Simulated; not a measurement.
Cartesian coordinates (Å):
```xyz
12

C     -0.5915     1.0429     0.1980
C     -0.2323    -0.3872    -0.1571
C      1.2503    -0.5665    -0.3874
O     -0.8803    -0.7978    -1.3519
H     -0.0909     1.3561     1.1175
H     -0.2928     1.7179    -0.6080
H     -1.6691     1.1516     0.3550
H     -0.5415    -1.0455     0.6698
H      1.5861     0.0846    -1.1984
H      1.4706    -1.5989    -0.6638
H      1.8138    -0.3193     0.5145
H     -1.8223    -0.6378    -1.2548
```
Charge 0, multiplicity 1.

These are frozen-core CCSD(T)/cc-pVTZ // PBE0-D3(BJ)/def2-TZVP run with values and carry that method's errors.

```json
{
 "HF energy": "-193.19503 Ha",
 "MP2 correlation energy": "-0.77734 Ha"
}
```

Question: Estimate the CCSD correlation energy, the (T) correction, the total energy and the T1 diagnostic.

Answer: 
```yaml
CCSD correlation energy: -0.81579 Ha
"(T) correction": -0.03009 Ha
CCSD(T) total energy: -194.04090 Ha
T1 diagnostic: 0.009
```
